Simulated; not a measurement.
Input (B3LYP-D3(BJ)/def2-TZVP):

Input for the program:
```yaml
crystal:
  periodic: [false, false, false]
  atoms:
    - {symbol: Al, position_ang: [0.08743083, 0.01634629, 0.06463959]}
    - {symbol: H, position_ang: [-0.35206385, -1.45883506, -0.37059039]}
    - {symbol: H, position_ang: [-0.78453698, 1.24633333, -0.46972425]}
basis:
  gaussian:
    orbitals: def2-TZVP
hamiltonian:
  xc: b3lyp
  dispersion: d3bj
magnetization: {spin_polarized: true, initial_magnetization: 1}
phonons: {temperatures: {t_min: 298.15, t_max: 298.15, t_step: 100}}
```

Output:

```
Functional definition: B3LYP
integrals: 0.01 GiB planned
347 factors; their error is unknown
mean field: 0.11 GiB planned
mean field evaluation 1: about -6627.7509 eV, gradient 8.8e0 eV
mean field evaluation 2: about -6628.2910 eV, gradient 4.2e0 eV
mean field evaluation 4: about -6628.4572 eV, gradient 1.7e-1 eV
mean field evaluation 8: about -6628.4665 eV, gradient 8.5e-3 eV
mean field -6628.46648121 eV, -243.5916502485 hartree, gradient 7.2e-5 eV, S^2 0.751818; 0 other end points of the search recorded, 0 dependent functions left out
the calculation of the forces begins
reference -6628.46668576 eV, -243.5916577655 hartree; 8, 7 occupied and 41, 42 virtual orbitals, 347 factors
these checks for a lower state are left out or cut short: stability, starts, cluster_reference, orbital_swaps, neighbouring_geometries, increment
integrals: 0.01 GiB planned
347 factors; their error is unknown
mean field: 0.11 GiB planned
mean field evaluation 16: about -6628.4574 eV, gradient 4.3e-2 eV
mean field -6628.46645106 eV, -243.5916491406 hartree, gradient 1.2e-6 eV, S^2 0.751823; 0 other end points of the search recorded, 0 dependent functions left out
the calculation of the forces begins
reference -6628.46665560 eV, -243.5916566574 hartree; 8, 7 occupied and 41, 42 virtual orbitals, 347 factors
these checks for a lower state are left out or cut short: stability, starts, cluster_reference, orbital_swaps, neighbouring_geometries, increment
integrals: 0.01 GiB planned
347 factors; their error is unknown
mean field: 0.11 GiB planned
mean field -6628.46645564 eV, -243.5916493089 hartree, gradient 1.1e-6 eV, S^2 0.751812; 0 other end points of the search recorded, 0 dependent functions left out
the calculation of the forces begins
reference -6628.46666020 eV, -243.5916568261 hartree; 8, 7 occupied and 41, 42 virtual orbitals, 347 factors
these checks for a lower state are left out or cut short: stability, starts, cluster_reference, orbital_swaps, neighbouring_geometries, increment
integrals: 0.01 GiB planned
347 factors; their error is unknown
mean field: 0.11 GiB planned
mean field evaluation 32: about -6628.4665 eV, gradient 5.2e-6 eV
mean field -6628.46647550 eV, -243.5916500387 hartree, gradient 7.2e-7 eV, S^2 0.751813; 0 other end points of the search recorded, 0 dependent functions left out
the calculation of the forces begins
reference -6628.46668006 eV, -243.5916575560 hartree; 8, 7 occupied and 41, 42 virtual orbitals, 347 factors
these checks for a lower state are left out or cut short: stability, starts, cluster_reference, orbital_swaps, neighbouring_geometries, increment
integrals: 0.01 GiB planned
347 factors; their error is unknown
mean field: 0.11 GiB planned
mean field -6628.46647093 eV, -243.5916498706 hartree, gradient 7.6e-7 eV, S^2 0.751822; 0 other end points of the search recorded, 0 dependent functions left out
the calculation of the forces begins
reference -6628.46667547 eV, -243.5916573874 hartree; 8, 7 occupied and 41, 42 virtual orbitals, 347 factors
these checks for a lower state are left out or cut short: stability, starts, cluster_reference, orbital_swaps, neighbouring_geometries, increment
integrals: 0.01 GiB planned
347 factors; their error is unknown
mean field: 0.11 GiB planned
mean field -6628.46646584 eV, -243.5916496839 hartree, gradient 1.3e-6 eV, S^2 0.751822; 0 other end points of the search recorded, 0 dependent functions left out
the calculation of the forces begins
reference -6628.46667040 eV, -243.5916572011 hartree; 8, 7 occupied and 41, 42 virtual orbitals, 347 factors
these checks for a lower state are left out or cut short: stability, starts, cluster_reference, orbital_swaps, neighbouring_geometries, increment
integrals: 0.01 GiB planned
347 factors; their error is unknown
mean field: 0.11 GiB planned
mean field -6628.46646370 eV, -243.5916496049 hartree, gradient 1.7e-6 eV, S^2 0.751813; 0 other end points of the search recorded, 0 dependent functions left out
the calculation of the forces begins
reference -6628.46666824 eV, -243.5916571216 hartree; 8, 7 occupied and 41, 42 virtual orbitals, 347 factors
Total energy: -6628.50771327 eV, -243.5931654988 hartree
Atom 0 at     0.087431     0.016346     0.064640 Å, force     0.000169     0.000032     0.000125 eV/Å
Atom 1 at    -0.352064    -1.458835    -0.370590 Å, force    -0.000048    -0.000245    -0.000054 eV/Å
Atom 2 at    -0.784537     1.246333    -0.469724 Å, force    -0.000121     0.000213    -0.000071 eV/Å
Dipole moment:     0.082964     0.015511     0.061337 e Å
Vibrations: 772.41 1812.55 1856.25 cm⁻¹, zero-point energy 0.275320 eV
```
